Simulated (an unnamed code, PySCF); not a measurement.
Breaking a bond: OH, doublet.

Levels: UHF/cc-pVTZ (PySCF); MRCISD+Q = unnamed code with FIC MRCISD+Q on CASSCF(7,5)/cc-pVTZ, frozen core.

Energies relative to the lowest point of each curve near equilibrium, in eV:

| R / Å | UHF |
|---|---|
| 0.73 | 2.426 |
| 0.78 | 1.268 |
| 0.83 | 0.558 |
| 0.88 | 0.170 |
| 0.95 | 0.000 |
| 0.97 | 0.010 |
| 1.00 | 0.061 |
| 1.03 | 0.149 |
| 1.06 | 0.266 |
| 1.14 | 0.680 |
| 1.21 | 1.114 |
| 1.31 | 1.742 |

Estimate the MRCISD+Q values at these points.

0.73: 2.642; 0.78: 1.441; 0.83: 0.686; 0.88: 0.251; 0.95: 0.011; 0.97: 0.000; 1.00: 0.020; 1.03: 0.076; 1.06: 0.160; 1.14: 0.486; 1.21: 0.842; 1.31: 1.395 (eV).

The scan ran from 0.73 to 3.95 Å; beyond the distances shown one of the unrestricted levels run for this scan, shown here or not, changes its spin distribution in one step. The unrestricted determinant behind UHF is spin-contaminated at 1.31 Å (<S²> up to 0.9, against 0.75 for a pure doublet).
